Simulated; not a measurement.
# What GeH2 (model cell, started as rutile) distorts into, part 2 of 2

Wanted: the energy along a soft mode of GeH2 (model cell, started as rutile) and the structure at the end.

DFT PBEsol, scalar-relativistic, plane waves, PAW.

So far, highest frequency on the path or at a solved wavevector (cm⁻¹): step 2 (response at finite wavevector) 1121. Also lowest frequency on the path (cm⁻¹): step 2 -829.

The structure was built from a prototype and need not be the compound's stable phase.

**4. The mode frozen in, largest atomic shift 0.45 Å**

The atoms are moved along the unstable eigenvector, the largest shift by 0.45 Å, with the cell fixed.

File input.yaml:

```yaml
crystal:
  lattice:
    - [4.3161536403, 0.0, 0.0]
    - [0.0, 4.3161536403, 0.0]
    - [0.0, 0.0, 6.5002619433]
  atoms:
    - { symbol: Ge, position: [-0.000268108, 0.000268108, 0.0] }
    - { symbol: Ge, position: [0.000268108, -0.000268108, 0.5] }
    - { symbol: Ge, position: [0.499731892, 0.499731892, 0.25] }
    - { symbol: Ge, position: [0.500268108, 0.500268108, 0.75] }
    - { symbol: H, position: [0.3060848843, 0.3131691561, 0.069148027] }
    - { symbol: H, position: [0.3131691561, 0.3060848843, 0.430851973] }
    - { symbol: H, position: [0.6868308439, 0.6939151157, -0.069148027] }
    - { symbol: H, position: [0.6939151157, 0.6868308439, 0.569148027] }
    - { symbol: H, position: [0.8060848843, 0.1868308439, 0.180851973] }
    - { symbol: H, position: [0.8131691561, 0.1939151157, 0.819148027] }
    - { symbol: H, position: [0.1868308439, 0.8060848843, 0.319148027] }
    - { symbol: H, position: [0.1939151157, 0.8131691561, 0.680851973] }
kpoints:
  mp_grid: { grid: [8, 8, 6] }
hamiltonian:
  xc: pbesol
scf:
  occupations: { method: methfessel_paxton, width: 0.15 }
output:
  forces: true
  stress: true
  eigenvalues: true
```

Run with:

```
$ dft run input.yaml --threads 8 --pin off --max-ram 14336MiB --backend cpu --events-out ev --progress --plain --runs-dir out
```

Numbers of over 12 decimals in the logs are rounded to 6 here.

Output:

```text
[...]
Crystal: 12 atoms, lattice volume = 121.095 Å³
Basis set: ecut = 420 eV, 2333 PW (Γ), exchange–correlation on 60×60×90 points (8 copies of the dense FFT grid, shifted against one another)
Bands: 44, of which v1, the nominal top of the filled ones, is band 32 counted from 1 (31 counted from 0)
Symmetry: 8 space group operations
[...]
k-points: 60 of 384 (time reversal used)
[...]
k-point 0: bands = [... 28 lower, 3.2071, 3.2071, 4.7051, 6.4347, 8.4110, 9.0218, 9.1447, 9.6808, ... 8 higher]
  k-point 1: bands = [... 28 lower, 2.9031, 4.3113, 4.4284, 6.7487, 8.0555, 9.1133, 9.6198, 9.6702, ... 8 higher]
  k-point 2: bands = [... 28 lower, 2.3993, 3.6024, 5.5835, 7.2939, 8.2354, 9.2015, 9.3645, 9.5056, ... 8 higher]
  k-point 59: bands = [... 28 lower, 4.2520, 4.2520, 4.2520, 4.2520, 8.4568, 8.4568, 8.4568, 8.4568, ... 8 higher]
[key lines of the parts left out:]
SCF converged after 8 iterations
Free energy (F): -17134.160201 eV
Fermi energy:    6.999713 eV
P = ⅓ Tr σ = 6.1297 GPa (61.297 kbar)
```

Run time: 3.6 s. Hardware: 8 threads of Arm Neoverse V2, shared host; peak memory 0.6 GiB.

This step gave:

* pressure: 6.130 GPa
* energy from the undistorted cell: -55.48 meV/atom

The energy, extrapolated to zero smearing, is -55.48 meV/atom against the undistorted cell.

The run ends at a pressure of 6.13 GPa, with forces up to 0.58 eV/Å.

**5. Energy along the mode, all amplitudes (two of the runs are shown above)**

An imaginary frequency means negative curvature, so the energy should fall and then rise again as anharmonic terms take over.

Numbers from this step:

| Item | Value |
| --- | --- |
| depth at the lowest point sampled | 55.48 meV/atom |
| largest atomic shift at that point | 0.45 Å |

The energy from the parent by largest atomic shift:

```
largest atomic shift (Å)  energy from the parent (meV/atom)
                   0.000                                  0
                   0.040                              -1.41
                   0.080                              -5.70
                   0.140                              -16.2
                   0.220                              -34.3
                   0.320                              -53.7
                   0.450                              -55.5
                   0.600                               13.5
```

Displacement at unit largest shift by atom:

```
atom  x (Å)  y (Å)  z (Å)  size
 Ge1   0.00   0.00   0.00  0.00
 Ge2   0.00   0.00   0.00  0.00
 Ge3   0.00   0.00   0.00  0.00
 Ge4   0.00   0.00   0.00  0.00
  H5  -0.03   0.03   1.00  1.00
  H6   0.03  -0.03  -1.00  1.00
  H7  -0.03   0.03  -1.00  1.00
  H8   0.03  -0.03   1.00  1.00
  H9  -0.03  -0.03  -1.00  1.00
 H10   0.03   0.03   1.00  1.00
 H11  -0.03  -0.03   1.00  1.00
 H12   0.03   0.03  -1.00  1.00
```

The lowest of the steps tried is at 0.45 Å, 55.5 meV/atom below the parent; the bottom of the well need not coincide with a step.

**6. Relaxing from the distorted cell**

Starting from the lowest point found, all atoms and the cell are let go, so that strain and other modes of the same symmetry can join in.

input.yaml: that of step 4 with these lines changed.

```diff
@@ -28 +28,6 @@
   eigenvalues: true
+relax:
+  adjacent_minimum: "off"
+  f_tol: 0.002
+  max_steps: 120
+  cell: { stress_tol: 0.03 }
```

Output:

```text
[...]
Crystal: 12 atoms, lattice volume = 121.095 Å³
Basis set: ecut = 420 eV, 2333 PW (Γ), exchange–correlation on 60×60×90 points (8 copies of the dense FFT grid, shifted against one another)
Bands: 44, of which v1, the nominal top of the filled ones, is band 32 counted from 1 (31 counted from 0)
Symmetry: 8 space group operations
[...]
k-points: 60 of 384 (time reversal used)
[...]
SCF iter   1: F=—  HF=-17134.179648 eV  |F-HF|=—  |Δ(HF+E_count)|=         —  Δρ=6.99e-3  dr2=5.38e-2  ethr=1.77e-3  ⟨swp⟩=5.9  Hψ=10268  notcnv=0  defer=28
[...]
SCF iter   8: F=-17134.160201 eV  HF=-17134.160201 eV  |F-HF|=2.92e-9  |Δ(HF+E_count)|=   2.56e-7  S|Δr|=    0.00e0  Δρ=1.45e-6  dr2=2.27e-9  ethr=1.56e-10  ⟨swp⟩=8.7  Hψ=10772  notcnv=0
SCF 1 converged in 8 iterations: F = -17134.160201 eV  dr2 = 2.27e-9
[...]
relax step   1: F+E_penalty+E_count = -17134.16020072 eV  Δ(F+E_penalty+E_count) = +0.000e0 eV  max|allowed force component| = 4.117e-1 eV/Å  Δτ_max = 0.0000 Å  P = +6.130 GPa  Ω = 121.095 Å³  (8 SCF iters, dr2 threshold 1.00e-7 eV, accepted)
Crystal: 12 atoms, lattice volume = 128.215 Å³
Basis set: ecut = 420 eV, 2519 PW (Γ), exchange–correlation on 60×60×90 points (8 copies of the dense FFT grid, shifted against one another)
[...]
SCF iter   6: F=-17134.525731 eV  HF=-17134.525731 eV  |F-HF|=3.21e-8  |Δ(HF+E_count)|=   7.73e-8  S|Δr|=    0.00e0  Δρ=7.64e-6  dr2=7.56e-8  ethr=1.87e-9  ⟨swp⟩=6.0  Hψ=11190  notcnv=0
SCF 2 converged in 6 iterations: F = -17134.525731 eV  dr2 = 7.56e-8
[...]
relax step   2: F+E_penalty+E_count = -17134.52573066 eV  Δ(F+E_penalty+E_count) = -3.655e-1 eV  max|allowed force component| = 1.929e-1 eV/Å  Δτ_max = 0.0395 Å  P = +1.881 GPa  Ω = 128.215 Å³  energy of the carried Pulay correction = -5.785e-3 eV  (6 SCF iters, dr2 threshold 1.20e-6 eV, accepted)
Crystal: 12 atoms, lattice volume = 133.199 Å³
Basis set: ecut = 420 eV, 2599 PW (Γ), exchange–correlation on 60×60×90 points (8 copies of the dense FFT grid, shifted against one another)
[...]
SCF iter   6: F=-17134.670354 eV  HF=-17134.670354 eV  |F-HF|=5.46e-8  |Δ(HF+E_count)|=   1.97e-7  S|Δr|=    0.00e0  Δρ=1.03e-5  dr2=1.16e-7  ethr=1.87e-9  ⟨swp⟩=5.0  Hψ=10020  notcnv=0
SCF 3 converged in 6 iterations: F = -17134.670354 eV  dr2 = 1.16e-7
relax step   3: F+E_penalty+E_count = -17134.67035427 eV  Δ(F+E_penalty+E_count) = -1.446e-1 eV  max|allowed force component| = 1.236e-1 eV/Å  Δτ_max = 0.0750 Å  P = -0.178 GPa  Ω = 133.199 Å³  energy of the carried Pulay correction = -9.642e-3 eV  (6 SCF iters, dr2 threshold 1.20e-6 eV, accepted)
[... from here on, the SCF cycles and remarks between the steps are left out ...]
relax step   4: F+E_penalty+E_count = -17134.83310584 eV  Δ(F+E_penalty+E_count) = -1.628e-1 eV  max|allowed force component| = 1.148e-1 eV/Å  Δτ_max = 0.2000 Å  P = -0.095 GPa  Ω = 140.339 Å³  energy of the carried Pulay correction = -1.491e-2 eV  (6 SCF iters, dr2 threshold 9.55e-7 eV, accepted)
relax step   5: F+E_penalty+E_count = -17134.88922810 eV  Δ(F+E_penalty+E_count) = -5.612e-2 eV  max|allowed force component| = 9.276e-2 eV/Å  Δτ_max = 0.1658 Å  P = -1.248 GPa  Ω = 142.197 Å³  energy of the carried Pulay correction = -1.624e-2 eV  (6 SCF iters, dr2 threshold 9.64e-7 eV, accepted)
relax step   6: F+E_penalty+E_count = -17134.89788069 eV  Δ(F+E_penalty+E_count) = -8.653e-3 eV  max|allowed force component| = 8.139e-2 eV/Å  Δτ_max = 0.0565 Å  P = +0.632 GPa  Ω = 139.607 Å³  energy of the carried Pulay correction = -1.439e-2 eV  (5 SCF iters, dr2 threshold 1.20e-6 eV, accepted)
relax step   7: F+E_penalty+E_count = -17134.91597177 eV  Δ(F+E_penalty+E_count) = -1.809e-2 eV  max|allowed force component| = 6.816e-3 eV/Å  Δτ_max = 0.0374 Å  P = +0.002 GPa  Ω = 140.320 Å³  energy of the carried Pulay correction = -1.490e-2 eV  (5 SCF iters, dr2 threshold 1.20e-6 eV, accepted)
relax step   8: F+E_penalty+E_count = -17134.91676451 eV  Δ(F+E_penalty+E_count) = -7.927e-4 eV  max|allowed force component| = 1.790e-3 eV/Å  Δτ_max = 0.0040 Å  P = +0.006 GPa  Ω = 139.981 Å³  energy of the carried Pulay correction = -1.466e-2 eV  (5 SCF iters, dr2 threshold 9.36e-8 eV, accepted)
relax step   9: F+E_penalty+E_count = -17134.91680329 eV  Δ(F+E_penalty+E_count) = -3.878e-5 eV  max|allowed force component| = 1.448e-3 eV/Å  Δτ_max = 0.0021 Å  P = +0.012 GPa  Ω = 139.937 Å³  energy of the carried Pulay correction = -1.462e-2 eV  (6 SCF iters, accepted)
relax step  10: F+E_penalty+E_count = -17134.94650377 eV  Δ(F+E_penalty+E_count) = -2.970e-2 eV  max|allowed force component| = 1.146e-3 eV/Å  Δτ_max = 0.0000 Å  P = +0.240 GPa  Ω = 139.937 Å³  stress off target by 4.80e-1 GPa  SCF on the basis re-selected at this cell (its energy is not comparable with the rows above)  (7 SCF iters)
relax step  11: F+E_penalty+E_count = -17134.94760248 eV  Δ(F+E_penalty+E_count) = -1.099e-3 eV  max|allowed force component| = 1.583e-2 eV/Å  Δτ_max = 0.0082 Å  P = +0.107 GPa  Ω = 141.260 Å³  energy of the carried Pulay correction = -9.582e-4 eV  (4 SCF iters, dr2 threshold 5.75e-7 eV, accepted)
relax step  12: F+E_penalty+E_count = -17134.94763532 eV  Δ(F+E_penalty+E_count) = -3.284e-5 eV  max|allowed force component| = 1.903e-3 eV/Å  Δτ_max = 0.0097 Å  P = +0.013 GPa  Ω = 141.624 Å³  energy of the carried Pulay correction = -1.226e-3 eV  (5 SCF iters, dr2 threshold 6.12e-8 eV, accepted)
[...]
SCF iter   6: F=-17134.948869 eV  HF=-17134.948869 eV  |F-HF|=1.09e-11  |Δ(HF+E_count)|=  1.82e-11  S|Δr|=    0.00e0  Δρ=6.38e-8  dr2=6.55e-12  ethr=1.00e-12  ⟨swp⟩=4.0  Hψ=7440  notcnv=0
SCF 13 converged in 6 iterations: F = -17134.948869 eV  dr2 = 6.55e-12
relax step  13: F+E_penalty+E_count = -17134.94886931 eV  Δ(F+E_penalty+E_count) = -1.234e-3 eV  max|allowed force component| = 1.850e-3 eV/Å  Δτ_max = 0.0000 Å  P = +0.011 GPa  Ω = 141.624 Å³  stress off target by 2.39e-2 GPa  SCF on the basis re-selected at this cell (its energy is not comparable with the rows above)  (6 SCF iters)
[...]
SCF converged after 6 iterations
[...]
Free energy (F): -17134.948869 eV
[...]
Internal energy: -17134.948874 eV  (E = F + TS)
E sigma→0 (E₀):  -17134.948870 eV
Entropy (-TS):   0.000004 eV (0.000 meV/atom)
Fermi energy:    5.203354 eV
Step filling:    the computed levels leave a gap of 0.8770 eV = 5.8 smearing widths at the electron count; against every level under it full and every level over it empty, smearing changes F+E_penalty+E_count by +2.43e-4 meV and its σ→0 estimate by -8.77e-4 meV
[...]
--- Forces (eV/Å), atoms counted from 1 ---
  atom   1  Ge    -0.00091099     0.00091099    -0.00000000
  atom   2  Ge     0.00091099    -0.00091099    -0.00000000
  atom   3  Ge    -0.00091099    -0.00091099     0.00000000
  atom   4  Ge     0.00091099     0.00091099     0.00000000
  atom   5  H      0.00060354     0.00184979    -0.00153807
  atom   6  H      0.00184979     0.00060354     0.00153807
  atom   7  H     -0.00184979    -0.00060354     0.00153807
  atom   8  H     -0.00060354    -0.00184979    -0.00153807
  atom   9  H      0.00060354    -0.00184979     0.00153807
  atom  10  H      0.00184979    -0.00060354    -0.00153807
  atom  11  H     -0.00184979     0.00060354    -0.00153807
  atom  12  H     -0.00060354     0.00184979     0.00153807
  max |Σ_I F_I| component: 5.64e-17 eV/Å
--- Stress (GPa, compression-positive) ---
        0.004476       0.000000       0.000000
        0.000000       0.004476       0.000000
        0.000000       0.000000       0.023912
  P = ⅓ Tr σ = 0.0110 GPa (0.110 kbar)
--- Band table (eV; the first three rows and the last of 60) ---
  k-point 0: bands = [... 28 lower, 2.4500, 2.6938, 2.6938, 4.4830, 6.0975, 7.0570, 7.0570, 7.9878, ... 8 higher]
  k-point 1: bands = [... 28 lower, 1.9914, 2.3364, 3.5040, 4.5414, 6.0900, 6.5835, 7.5856, 7.9864, ... 8 higher]
  k-point 2: bands = [... 28 lower, 1.4639, 1.9937, 4.2966, 4.6774, 6.3012, 6.3244, 7.3533, 7.6054, ... 8 higher]
  k-point 59: bands = [... 28 lower, 2.4635, 2.4635, 2.4635, 2.4635, 6.1011, 6.1011, 6.1011, 6.1011, ... 8 higher]
--- Relaxed structure (11 steps of the walk, 11 accepted, 2 SCFs on fresh bases) ---
  F+E_penalty+E_count = -17134.94886931 eV   max|allowed force component| = 1.850e-3 eV/Å   (the final SCF, on the basis selected at the relaxed cell)
  cell:  # Å, volume = 141.6241 Å³
    - [4.406608, 0.0, 0.0]
    - [0, 4.406608, 0]
    - [0.0, 0, 7.293369]
  atoms:
    - { symbol: Ge, position: [-0.024676, 0.024676, 0] }
    - { symbol: Ge, position: [0.024676, -0.024676, 0.5] }
    - { symbol: Ge, position: [0.475324, 0.475324, 0.25] }
    - { symbol: Ge, position: [0.524676, 0.524676, 0.75] }
    - { symbol: H, position: [0.205063, 0.361306, 0.104560] }
    - { symbol: H, position: [0.361306, 0.205063, 0.395440] }
    - { symbol: H, position: [0.638694, 0.794937, -0.104560] }
    - { symbol: H, position: [0.794937, 0.638694, 0.604560] }
    - { symbol: H, position: [0.705063, 0.138694, 0.145440] }
    - { symbol: H, position: [0.861306, 0.294937, 0.854560] }
    - { symbol: H, position: [0.138694, 0.705063, 0.354560] }
    - { symbol: H, position: [0.294937, 0.861306, 0.645440] }
```

It took 52 s on 8 threads; peak memory 0.74 GiB.

The steps of the relaxation:

```
step  energy less that of the first step (eV)  largest force component (eV/Å)  pressure (GPa)  volume (Å³)
   1                                   0.0000                          0.4117            6.13       121.09
   2                                  -0.3655                          0.1929            1.88       128.21
   3                                  -0.5102                          0.1236           -0.18       133.20
   4                                  -0.6729                          0.1148           -0.09       140.34
   5                                  -0.7290                          0.0928           -1.25       142.20
   6                                  -0.7377                          0.0814            0.63       139.61
   7                                  -0.7558                          0.0068            0.00       140.32
   8                                  -0.7566                          0.0018            0.01       139.98
   9                                  -0.7566                          0.0014            0.01       139.94
 10*                                  -0.7863                          0.0011            0.24       139.94
  11                                  -0.7874                          0.0158            0.11       141.26
  12                                  -0.7874                          0.0019            0.01       141.62
 13*                                  -0.7887                          0.0019            0.01       141.62
```

Relaxation steps marked * repeat the geometry before them on a plane-wave basis chosen anew for their cell, so energy and pressure can jump there.

Forces are held to the 8 operations that the run works with; a distortion that breaks them can't arise in this run.

```
     cell as run  before  after   change
           a (Å)   4.316  4.407   +2.1 %
           b (Å)   4.316  4.407   +2.1 %
           c (Å)   6.500  7.293  +12.2 %
volume (Å³/atom)   10.09  11.80  +17.0 %
```

The atoms that moved most (Å, as changes of fractional coordinates times the final cell):

```
atom      dx      dy      dz  length
 H10   0.212   0.445   0.258   0.557
 H12   0.445   0.212  -0.258   0.557
  H8   0.445  -0.212   0.258   0.557
  H6   0.212  -0.445  -0.258   0.557
  H5  -0.445   0.212   0.258   0.557
  H7  -0.212   0.445  -0.258   0.557
  H9  -0.445  -0.212  -0.258   0.557
 H11  -0.212  -0.445   0.258   0.557
```

Final coordinates:

```cif
data_structure
_symmetry_space_group_name_H-M 'P 1'
_symmetry_Int_Tables_number 1
_cell_length_a 4.4066
_cell_length_b 4.4066
_cell_length_c 7.2934
_cell_angle_alpha 90.000
_cell_angle_beta 90.000
_cell_angle_gamma 90.000
_cell_volume 141.62
loop_
_atom_site_label
_atom_site_type_symbol
_atom_site_fract_x
_atom_site_fract_y
_atom_site_fract_z
_atom_site_occupancy
Ge1 Ge 0.97532 0.02468 0.00000 1
Ge2 Ge 0.02468 0.97532 0.50000 1
Ge3 Ge 0.47532 0.47532 0.25000 1
Ge4 Ge 0.52468 0.52468 0.75000 1
H5 H 0.20506 0.36131 0.10456 1
H6 H 0.36131 0.20506 0.39544 1
H7 H 0.63869 0.79494 0.89544 1
H8 H 0.79494 0.63869 0.60456 1
H9 H 0.70506 0.13869 0.14544 1
H10 H 0.86131 0.29494 0.85456 1
H11 H 0.13869 0.70506 0.35456 1
H12 H 0.29494 0.86131 0.64544 1
```

This step gave:

* pressure: 0.01095 GPa
* volume per atom: 11.80 Å³
* gap on the k-mesh: 0.8770 eV

The distorted start has space group P4_12_12; the relaxation ends in P4_12_12.

**7. What came out**

```json
{
  "unstable mode of the parent": "q = (0, 0, -0.5), 828i cm⁻¹",
  "depth at the lowest point sampled": "55.5 meV/atom",
  "largest atomic shift at that point": "0.45 Å",
  "space group reached (within 0.01 Å)": "P4_12_12",
  "energy gained over the parent (first relaxation, on the mesh of the frozen mode)": "121 meV/atom",
  "volume per atom, phase reached": "11.8 Å³",
  "gap on the k-mesh, phase reached": "0.877 eV"
}
```

**Reading.** Along this mode the structure falls into P4_12_12, 121 meV/atom below the parent. At the parent's cell the well is 55.48 meV/atom deep on the steps tried, with its lowest point at a shift of 0.45 Å. Relaxing atoms and cell changes the gain by +65.72 meV/atom against the lowest step (energies at zero smearing). The modes of the phase reached were not computed on this path. Of the 6 patterns followed to their end from this parent, this one reaches the lowest energy. Each path keeps the symmetry of its pattern, so a lower phase may lie along a pattern not tried. The q mesh stands for a supercell only 6.5 Å across, so branches between the solved wavevectors are rough. With no gap, or one that is small against the smearing, the frequencies hang on the k mesh and the smearing, most of all near Kohn anomalies. The volume moved by more than a tenth on the k mesh of the start, so the energy gain is rough. The starting cell was built on a prototype and not taken from a measurement, so the phase need not exist.

[Logs are printed without paths, hosts, clocks, repeated set-up lines and the standing remarks that a program may print on its own settings, such as how far it seeks lower states.]

[Hosts, paths, dates, database ids (printed as entryN), source tags and the programs' standing remarks are cut or masked in the printed files.]
